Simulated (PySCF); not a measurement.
Gas-phase reaction: Al + Cl ⇌ AlCl

Energies from PySCF (xtb for GFN2), thermal terms from the rigid-rotor harmonic-oscillator model, ideal gas at 1 bar. Table values come from the NASA 1993 polynomials. After a fit of one offset per element over all species, the range-separated, M06-2X, PBE0/def2-QZVP and CCSD(T)/def2-TZVPP enthalpies, where run, lie to one side of the table for AlCl (-22 kJ/mol): a fault of the table's entry, another state or a shared error of the levels is possible; this was not checked at source. † marks an energy on the PBE0/def2-TZVP geometry and frequencies; other levels use their own. MP2 freezes the core. 6-31G* has spherical d functions here. Open shells (unrestricted): Al (multiplicity 2), Cl (multiplicity 2); the rest are closed-shell singlets. GFN2 has no spin-polarisation term. Spin-orbit splitting is ignored; it lowers the true energy and changes the entropy of Al, Cl. B3LYP is the form with VWN-RPA correlation. MP2 isn't extrapolated to the basis-set limit. The table's entry may be an old estimate for AlCl (not checked at source).

```csv
level,"ΔH°(298 K), kJ"
table,-502.5
B3LYP/6-31G*,___
B3LYP/def2-TZVP†,___
GFN2-xTB,___
MP2/def2-SVP†,-482.8
MP2/def2-TZVPP†,-512.4
PBE/def2-SVP,-506.8
PBE0/def2-QZVP†,___
```

Problem. Some entries are withheld; supply them.

Solution. 
- B3LYP/6-31G*, ΔH°(298 K), kJ: -481.1
- B3LYP/def2-TZVP†, ΔH°(298 K), kJ: -491.5
- GFN2-xTB, ΔH°(298 K), kJ: -636.3
- PBE0/def2-QZVP†, ΔH°(298 K), kJ: -497.9
